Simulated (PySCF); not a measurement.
Gas-phase reaction: 2 HF = 2 F + H2

Energies from PySCF (xtb for GFN2), thermal terms from the rigid-rotor harmonic-oscillator model, ideal gas at 1 bar. 'Table' is the NASA 1993 thermochemical table (part measured, part estimated). † marks an energy on the PBE0/def2-TZVP geometry and frequencies; other levels use their own. CCSD(T) freezes the core. Open shells (unrestricted): F (multiplicity 2); the rest are closed-shell singlets. GFN2 has no spin-polarisation term. Spin-orbit splitting is ignored; it lowers the true energy and changes the entropy of F. CCSD(T) isn't extrapolated to the basis-set limit.

Levels: a) CCSD(T)/def2-SVP†; b) ωB97X-V/def2-TZVP†; c) PBE/def2-SVP; d) PBE/def2-TZVP†; e) GFN2-xTB.

Q: Order the levels by the distance of their ΔH°(298 K) from the table for this reaction, closest first.

A: d (+7 kJ), c (-18 kJ), b (-32 kJ), a (-79 kJ), e (-134 kJ)

The table gives 704 kJ. The order holds for this reaction alone, and for the 1993 entries, some of which have been revised since.
